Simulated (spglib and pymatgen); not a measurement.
Space group I4/mmm (No. 139); a = 5.0020 Å, b = 5.0020 Å, c = 35.7775 Å, α = 90.00°, β = 90.00°, γ = 90.00°

```json
[
 {"atom": "Ba", "site": "4e", "symmetry": "4mm", "x": "0.0000", "y": "0.0000", "z": "0.4315"},
 {"atom": "Ba", "site": "4e", "symmetry": "4mm", "x": "0.0000", "y": "0.0000", "z": "0.2997"},
 {"atom": "Hf", "site": "2a", "symmetry": "4/mmm", "x": "0.0000", "y": "0.0000", "z": "0.0000"},
 {"atom": "Hf", "site": "4e", "symmetry": "4mm", "x": "0.0000", "y": "0.0000", "z": "0.1425"},
 {"atom": "S", "site": "4e", "symmetry": "4mm", "x": "0.0000", "y": "0.0000", "z": "0.0705"},
 {"atom": "S", "site": "4e", "symmetry": "4mm", "x": "0.0000", "y": "0.0000", "z": "0.2122"},
 {"atom": "S", "site": "4c", "symmetry": "mmm.", "x": "0.0000", "y": "0.5000", "z": "0.0000"},
 {"atom": "S", "site": "8g", "symmetry": "2mm.", "x": "0.0000", "y": "0.5000", "z": "0.1393"}
]
```

**Question.** Which reflections appear in the electron diffraction pattern down [001]?

**Answer.** one of each Friedel pair, out to 0.63 1/Å (kinematic intensities, thin crystal, no double diffraction; above 0.5 % of the strongest):

```json
[
 {"hkl": "110", "g (1/Å)": "0.283", "d (Å)": "3.537", "I (%)": "50"},
 {"hkl": "1 -1 0", "g (1/Å)": "0.283", "d (Å)": "3.537", "I (%)": "50"},
 {"hkl": "200", "g (1/Å)": "0.400", "d (Å)": "2.501", "I (%)": "100"},
 {"hkl": "020", "g (1/Å)": "0.400", "d (Å)": "2.501", "I (%)": "100"},
 {"hkl": "220", "g (1/Å)": "0.565", "d (Å)": "1.768", "I (%)": "51"},
 {"hkl": "2 -2 0", "g (1/Å)": "0.565", "d (Å)": "1.768", "I (%)": "51"},
 {"hkl": "310", "g (1/Å)": "0.632", "d (Å)": "1.582", "I (%)": "13"},
 {"hkl": "3 -1 0", "g (1/Å)": "0.632", "d (Å)": "1.582", "I (%)": "13"},
 {"hkl": "130", "g (1/Å)": "0.632", "d (Å)": "1.582", "I (%)": "13"},
 {"hkl": "1 -3 0", "g (1/Å)": "0.632", "d (Å)": "1.582", "I (%)": "13"}
]
```

The structure is the DFT-relaxed one (GGA, GGA+U or r2SCAN) of Materials Project entry mp-1189858. (spglib and pymatgen; tolerance 0.01 Å.)
